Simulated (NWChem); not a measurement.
Molecule: C$_{3}$H$_{4}$ClF; SMILES C/C=C(\F)Cl

```xyz
9

C     -0.3350     2.3828     0.0000
C     -0.7363     0.9357     0.0000
C      0.1321    -0.0700     0.0000
F      1.4592     0.1036     0.0000
Cl    -0.2926    -1.7586     0.0000
H     -0.7352     2.8982    -0.8824
H      0.7515     2.4964     0.0000
H     -0.7352     2.8982     0.8824
H     -1.7915     0.6835     0.0000
```
Atoms are numbered in this order, from 1.

Program: NWChem. Pople sets run with spherical d functions. STO-3G and 3-21G are far too small for this property and stand as cheap habits. Coordinates come from a B3LYP/6-31G* (spherical d) optimisation. B3LYP is NWChem's, with the RPA form of VWN correlation. GIAO values for the isolated, static molecule; σ is the absolute isotropic shielding, δ = σ(reference) − σ with the isolated reference molecule computed at the same levels (13C: tetramethylsilane, 19F: trichlorofluoromethane, 1H: tetramethylsilane).

| level | δ C1 (ppm) | δ C2 (ppm) | δ C3 (ppm) | δ F4 (ppm) | σ Cl5 (ppm) | δ H6 (rotor mean) (ppm) | δ H9 (ppm) |
|---|---|---|---|---|---|---|---|
| B3LYP/6-31G* | 12.3 | 98.3 | 148.2 | -81.9 | 695.5 | 1.59 | 4.53 |
| BHandHLYP/pcSseg-1 | 12.4 | 112.5 | 162.2 | -79.4 | 685.8 | 1.80 | 4.92 |
| PBE/pcSseg-1 | … | … | … | … | … | 1.77 | … |
| Hartree-Fock/STO-3G | 20.3 | 106.2 | 135.4 | 1.9 | 993.7 | 1.61 | 5.28 |

**Question.** What belongs in the gaps?

**Answer.** 
- PBE/pcSseg-1, δ C1 (ppm): 13.9
- PBE/pcSseg-1, δ C2 (ppm): 105.4
- PBE/pcSseg-1, δ C3 (ppm): 160.8
- PBE/pcSseg-1, δ F4 (ppm): -94.7
- PBE/pcSseg-1, σ Cl5 (ppm): 632.5
- PBE/pcSseg-1, δ H9 (ppm): 4.72
